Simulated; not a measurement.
DFT, PBE, plane waves, the program's default PAW files: fcc Al, atoms displaced (Al108), 108 atoms. Basis and mesh were picked for this test and aren't claimed converged.

| Item | Value |
|---|---|
| cell | 12.15, 12.15, 12.15 Å; 90, 90, 90° |
| distance to the nearest atom | 2.72 to 2.83 Å |
| task | single point |
| k mesh | 2×2×2 |
| hamiltonian.xc | pbe |
| kind of files | paw |
| scf.occupations.method | fermi_dirac |
| scf.occupations.width | 0.1 eV |
| output.forces | true |
| memory maximum (--max-ram) | 200GiB |
| k-point pools (--kpoint-pools) | 1 |
| eigensolver slots (--slots) | 1 |
| accuracy | medium (default) |
| basis.precision | auto (default) |
| basis.xc_grid | 2 (default) |
| scf.eigensolver.kind | auto (default) |
| scf.mixing.algorithm | auto (default) |
| scf.mixing.preconditioner | auto (default) |
| scf.convergence.dr2_threshold | 1e-06 (default) |
| scf.lower_state_search | light (default) |
| k-points after symmetry | 8 |
| bands at the start | 270 |
| electrons | 324 |
| plane waves at Γ | 35033 |
| cutoff (eV) | 420 |
| FFT grid | 90×90×90 |
| symmetry operations | 1 |

Machine: one whole node, Arm Neoverse V2, 96 cores on 1 socket, no SMT, 1 L3 cache group.

Run on 88 threads, it takes 8.0 s from launch to exit:

```bash
OMP_NUM_THREADS=88 DFT_TIMINGS=1 dft run --backend cpu --threads 88 --kpoint-pools 1 --slots 1 --max-ram 200GiB --events-out run.ndjson --runs-dir run.runs --progress --plain run.yaml
```

From its output:

```
precision: basis.precision auto
Crystal: 108 atoms, lattice volume = 1793.613 Å³
Basis set: ecut = 420 eV, 35033 PW (Γ), exchange–correlation on 180×180×180 points (8 copies of the dense FFT grid, shifted against one another)
Bands: 270, of which v1, the nominal top of the filled ones, is band 162 counted from 1 (161 counted from 0)
Symmetry: 1 space group operations
k-points: 8
Initial density: superposition of atomic densities (neutral atoms: chi_scale 0, normalization atom), corrected by the library's trained network
Initial wavefunctions: pseudopotential atomic-orbital guess
Eigensolver: davidson (1 slots)
Real-arithmetic eigensolve: used at every k-point from the start
Memory: 9.10 GiB modelled of 181.82 GiB budget (scf loop, 5 %)
Memory: 4.28 GiB modelled of 181.82 GiB budget (cold-start seed, 2 %)
Memory: 6.48 GiB modelled of 181.82 GiB budget (energy derivatives, 4 %)
all-band conjugate gradients solve this SCF's bands
preconditioner: auto → Kerker
...
── phase timings ───────────────────────
phase                  total
diag                  5.778s
complement_search     0.771s
forces                0.518s
density               0.357s
potential             0.086s
mixing                0.029s
xc_out                0.013s
energy_assemble       0.004s
paw_out               0.003s
energy                0.003s
fermi                 0.001s
hubbard               0.000s
efg                   0.000s
work_function         0.000s
charged_cell          0.000s
Σ                     7.563s
```

Each time is the median wall time of two to five repeats, run one at a time on the otherwise empty machine; start-up is included. Processes are pinned to neighbouring cores unless said otherwise. Build: release build for Arm (Neoverse V2), one process with threads. Other compilers and libraries give other times. Scratch files lie in a memory file system.

Problem. What holds this run back, and which change relieves it on the same cores with the result kept within 1.0 meV/atom in energy, 10 meV/Å in forces (largest component)?

Solution. The largest part is band solves (diag), 72 % of the time from launch to exit. The iterations made 28942 applications of H to a band, on 8 k-points in 1 slot. One change that relieves it (others may too): going from --kpoint-pools 1, --slots 1 to --kpoint-pools auto (default), --slots auto (default), one of the fastest among the values tried that keep the result: 8.0 s to 5.6 s (1.4× as fast). The largest move is in band solves (diag): 5.8 s to 3.8 s. The band solves carry the change: the iterations make 28942 against 28942 applications of H to a band, at 0.2 against 0.13 ms of diag time each. What the program resolved moves too: eigensolver slots from 1 to 7. These two results differ by: energy equal as printed, forces (largest component) equal as printed. Others tried: --kpoint-pools 1, --slots 4 (5.6 s).

Keys are those of the program.
